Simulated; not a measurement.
DFT, PBE, plane waves, the program's default PAW files: ScOF, atoms displaced (from the phase in space group 14, mp-4662) (O4F4Sc4), 12 atoms. Basis and mesh were picked for this test and aren't claimed converged.

| Item | Result |
|---|---|
| cell | 5.28, 4.88, 5.74 Å; 90, 91.3, 90° |
| distance to the nearest atom | 1.94 to 2.20 Å |
| task | md |
| k mesh | 4×4×4 |
| hamiltonian.xc | pbe |
| kind of files | paw |
| scf.occupations.method | fermi_dirac |
| scf.occupations.width | 0.05 eV |
| output.forces | true |
| md.timestep | 1 fs |
| md.n_steps | 12 |
| md.ensemble | nve |
| md.temperature | 1000 K |
| md.initial_velocities | maxwell_boltzmann |
| md.seed | 7 |
| binding of workers (--pin) | off |
| k-point pools (--kpoint-pools) | 1 |
| memory maximum (--max-ram) | 8GiB |
| accuracy | medium (default) |
| basis.precision | auto (default) |
| basis.xc_grid | 2 (default) |
| scf.mixing.preconditioner | auto (default) |
| scf.convergence.dr2_threshold | 1.2e-08 (default) |
| scf.lower_state_search | light (default) |
| k-points after symmetry | 36 |
| bands at the start | 60 |
| electrons | 96 |
| plane waves at Γ | 2885 |
| cutoff (eV) | 420 |
| FFT grid | 36×36×40 |
| symmetry operations | 1 |

One run each.

All on 4 threads. Base settings, kept where nothing else is said: scf.eigensolver.kind = auto (default), scf.mixing.algorithm = auto (default) (md.density_extrapolation not set). The settings tried:
- scf.eigensolver.kind = davidson
- scf.mixing.algorithm = anderson
- md.density_extrapolation = transplant
- md.density_extrapolation = second_order
- the base settings
- scf.mixing.algorithm = broyden
- md.density_extrapolation = none

Question: Predict which of these converge in the fewest SCF iterations (all cycles of the run, searches included).

Answer: Fewest SCF iterations (all cycles of the run, searches included): md.density_extrapolation = second_order (50). Most among those that reach the base run's result: md.density_extrapolation = none (128). All converged.

```csv
setting,"SCF iterations (all cycles of the run, searches included)",applications of H to a band,end
md.density_extrapolation = second_order,50,285300,converged
scf.mixing.algorithm = broyden,72,325039,converged
the base settings,73,327280,converged
scf.mixing.algorithm = anderson,73,323583,converged
scf.eigensolver.kind = davidson,74,523195,converged
md.density_extrapolation = transplant,92,404800,converged
md.density_extrapolation = none,128,513709,converged
```

An iteration's cost differs between solvers, so these counts don't give the time.

Keys are those of the program.
